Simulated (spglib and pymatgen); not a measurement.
An unreduced description of a crystal follows.

```xyz
20
Lattice="-5.8243 -1.2611 -0.6543 4.7160 -7.2731 -27.9602 6.3570 -5.8546 -17.8365" Properties=species:S:1:pos:R:3 pbc="T T T"
F      2.1649    -5.8790   -19.0403
F      4.2257   -12.3500   -40.1182
F      2.2265    -9.2073   -28.3801
F      1.1026    -4.5644   -14.3692
F      0.9904    -9.5794   -31.1687
F      3.0050    -7.5985   -26.1518
F      3.4760   -11.3860   -35.3031
F      0.4053    -8.1614   -26.4439
F      1.4769    -8.2433   -23.5650
F      4.0673    -8.9132   -30.8231
F     -1.6448    -5.1593   -14.6779
F     -1.0598    -6.5772   -19.4026
Fe     5.7635    -9.6661   -31.5144
Fe     3.4055    -6.0295   -17.5343
Li     3.8589    -6.7288   -20.2224
Li     7.6681   -12.6035   -42.8067
Rb     5.1616    -8.7379   -27.9461
Rb     6.3654   -10.5944   -35.0830
Rb     4.4290    -7.6080   -23.6025
Rb     7.0980   -11.7242   -39.4263
```

Q: Reduce this cell to its standard setting and name the space group.

A: Trigonal, point group -3m, Pearson symbol hR20; the primitive cell holds 20 atoms. Sites, in one of the equivalent choices of origin:

Space group R-3m, hexagonal axes (No. 166); a = b = 5.995 Å, c = 29.273 Å, α = β = 90.00°, γ = 120.00°

| atom | site | symmetry | x | y | z |
|---|---|---|---|---|---|
| Rb | 6c | 3m | 0.0000 | 0.0000 | 0.1276 |
| Rb | 6c | 3m | 0.0000 | 0.0000 | 0.2830 |
| Li | 6c | 3m | 0.0000 | 0.0000 | 0.4039 |
| Fe | 3a | -3m | 0.0000 | 0.0000 | 0.0000 |
| Fe | 3b | -3m | 0.0000 | 0.0000 | 0.5000 |
| F | 18h | .m | 0.1572 | 0.3145 | 0.0383 |
| F | 18h | .m | 0.0358 | 0.5179 | 0.1256 |

Coordinates from mp-22663 of the Materials Project (computed, not measured). Worked out with spglib and pymatgen to 0.01 Å.
